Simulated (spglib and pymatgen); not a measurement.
## PmNd in P-6m2

Space group P-6m2 (No. 187); a = b = 3.7416 Å, c = 5.8956 Å, α = β = 90.00°, γ = 120.00°

| atom | site | symmetry | x | y | z |
|---|---|---|---|---|---|
| Pm | 1e | -6m2 | 0.6667 | 0.3333 | 0.0000 |
| Nd | 1b | -6m2 | 0.0000 | 0.0000 | 0.5000 |

Problem. What layers does a cut along (100) meet, and what is the surface unit cell?

Solution. Surface mesh 3.742 Å × 5.896 Å, angle 90.0°, area 22.06 Å². The stacking repeats (up to a lateral shift) every 3.240 Å. Layers (atoms within 0.1 Å grouped), per mesh:

```
layer  height (Å)  atoms  gap to next (Å)
-----  ----------  -----  ---------------
1            0.00     Pm             1.08
2            1.08     Nd             2.16
```

Structure: Materials Project mp-1186614, relaxed with DFT. (spglib and pymatgen; tolerance 0.01 Å.)
